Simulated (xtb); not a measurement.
A run for xtb: GFN2-xTB on NaH-, 2S+1 = 2, a spin state set in the input, which need not be the lowest, a point of a bond scan (R = 1.887 Å). Charge -1.

```
$ xtb mol.xyz --gfn 2 --sp --chrg -1 --uhf 1
2

H      0.00000000     0.00000000     0.00000000
Na     0.00000000     0.00000000     1.88732200
```

Output:

```
[...]
           -------------------------------------------------
          |                Calculation Setup                |
           -------------------------------------------------



           -------------------------------------------------
          |                 G F N 2 - x T B                 |
           -------------------------------------------------

        Reference                      10.1021/acs.jctc.8b01176
      * Hamiltonian:
        H0-scaling (s, p, d)           1.850000    2.230000    2.230000
        zeta-weighting                 0.500000
      * Dispersion:
        s8                             2.700000
        a1                             0.520000
        a2                             5.000000
        s9                             5.000000
      * Repulsion:
        kExp                           1.500000    1.000000
        rExp                           1.000000
      * Coulomb:
        alpha                          2.000000
        third order                    shell-resolved
        anisotropic                    true
        a3                             3.000000
        a5                             4.000000
        cn-shift                       1.200000
        cn-exp                         4.000000
        max-rad                        5.000000


          ...................................................
          :                      SETUP                      :
          :.................................................:
          :  # basis functions                   5          :
          :  # atomic orbitals                   5          :
          :  # shells                            3          :
          :  # electrons                         3          :
          :  max. iterations                   250          :
          :  Hamiltonian                  GFN2-xTB          :
          :  restarted?                      false          :
          :  GBSA solvation                  false          :
          :  PC potential                    false          :
          :  electronic temp.          300.0000000     K    :
          :  accuracy                    1.0000000          :
          :  -> integral cutoff          0.2500000E+02      :
          :  -> integral neglect         0.1000000E-07      :
          :  -> SCF convergence          0.1000000E-05 Eh   :
          :  -> wf. convergence          0.1000000E-03 e    :
          :  Broyden damping             0.4000000          :
          :  net charge                         -1          :
          :  unpaired electrons                  1          :
          ...................................................

 iter      E             dE          RMSdq      gap      omega  full diag
   1     -0.7846492 -0.784649E+00  0.348E+01    2.36       0.0  T
   2     -0.7852770 -0.627784E-03  0.178E+01    1.97       1.0  T
   3     -0.7854616 -0.184658E-03  0.930E-01    1.58       1.0  T
   4     -0.7854620 -0.391159E-06  0.343E-01    1.56       1.0  T
   5     -0.7854621 -0.688956E-07  0.135E-02    1.56       5.2  T
   6     -0.7854621 -0.305310E-09  0.433E-03    1.56      16.3  T
   7     -0.7854621 -0.147042E-09  0.442E-05    1.56    1600.6  T
   8     -0.7854621 -0.244249E-13  0.243E-05    1.56    2914.5  T

   *** convergence criteria satisfied after 8 iterations ***

         #    Occupation            Energy/Eh            Energy/eV
      -------------------------------------------------------------
         1        2.0000           -0.0888552              -2.4179
         2        1.0000            0.0767558               2.0886 (HOMO)
         3                          0.1341629               3.6508 (LUMO)
         4                          0.1341629               3.6508
         5                          0.4253955              11.5756
      -------------------------------------------------------------
                  HL-Gap            0.0574071 Eh            1.5621 eV
             Fermi-level            0.0495467 Eh            1.3482 eV

 SCC (total)                   0 d,  0 h,  0 min,  0.002 sec
 SCC setup                      ...        0 min,  0.000 sec (  6.078%)
 Dispersion                     ...        0 min,  0.000 sec (  1.998%)
 classical contributions        ...        0 min,  0.000 sec (  1.137%)
 integral evaluation            ...        0 min,  0.000 sec ( 12.729%)
 iterations                     ...        0 min,  0.001 sec ( 61.278%)
 molecular gradient             ...        0 min,  0.000 sec (  7.586%)
 printout                       ...        0 min,  0.000 sec (  8.369%)

         :::::::::::::::::::::::::::::::::::::::::::::::::::::
         ::                     SUMMARY                     ::
         :::::::::::::::::::::::::::::::::::::::::::::::::::::
         :: total energy              -0.784635493045 Eh    ::
         :: gradient norm              0.023715852460 Eh/a0 ::
         :: HOMO-LUMO gap              1.562126867493 eV    ::
         ::.................................................::
         :: SCC energy                -0.785462077066 Eh    ::
         :: -> isotropic ES            0.158524259835 Eh    ::
         :: -> anisotropic ES         -0.002872705655 Eh    ::
         :: -> anisotropic XC          0.003010873826 Eh    ::
         :: -> dispersion             -0.001814514717 Eh    ::
         :: repulsion energy           0.000826584021 Eh    ::
         :: add. restraining           0.000000000000 Eh    ::
         :: total charge              -1.000000000000 e     ::
         :::::::::::::::::::::::::::::::::::::::::::::::::::::

           -------------------------------------------------
          |                Property Printout                |
           -------------------------------------------------

    * Orbital Energies and Occupations

         #    Occupation            Energy/Eh            Energy/eV
      -------------------------------------------------------------
         1        2.0000           -0.0888552              -2.4179
         2        1.0000            0.0767558               2.0886 (HOMO)
         3                          0.1341629               3.6508 (LUMO)
         4                          0.1341629               3.6508
         5                          0.4253955              11.5756
      -------------------------------------------------------------
                  HL-Gap            0.0574071 Eh            1.5621 eV
             Fermi-level            0.0495467 Eh            1.3482 eV

     #   Z          covCN         q      C6AA      α(0)
     1   1 H        0.781    -0.817  1156.826    53.516
     2  11 Na       0.781    -0.183    96.537    32.829

 Mol. C6AA /au·bohr⁶  :       1709.214796
 Mol. C8AA /au·bohr⁸  :      44624.782751
 Mol. α(0) /au        :         86.344941


Wiberg/Mayer (AO) data.
largest (>0.10) Wiberg bond orders for each atom

 ---------------------------------------------------------------------------
     #   Z sym  total        # sym  WBO       # sym  WBO       # sym  WBO
 ---------------------------------------------------------------------------
     1   1 H    0.332 --     2 Na   0.332
     2  11 Na   0.332 --     1 H    0.332
 ---------------------------------------------------------------------------

Topologies differ in total number of bonds
Writing topology from bond orders to xtbtopo.mol

molecular dipole:
                 x           y           z       tot (Debye)
 q only:        0.000       0.000      -0.653
   full:        0.000       0.000      -1.853       4.711
molecular quadrupole (traceless):
                xx          xy          yy          xz          yz          zz
 q only:        1.165       0.000       1.165       0.000       0.000      -2.330
  q+dip:        5.486       0.000       5.486       0.000       0.000     -10.972
Note: The following floating-point exceptions are signalling: IEEE_DENORMAL
normal termination of xtb
   full:        7.050      -0.000       7.050       0.000       0.000     -14.100


           -------------------------------------------------
          | TOTAL ENERGY               -0.784635493045 Eh   |
          | GRADIENT NORM               0.023715852460 Eh/α |
          | HOMO-LUMO GAP               1.562126867493 eV   |
           -------------------------------------------------

------------------------------------------------------------------------
------------------------------------------------------------------------
 total:
 SCF:
```

The run finished.

Cost: roughly 0.05 core-seconds.
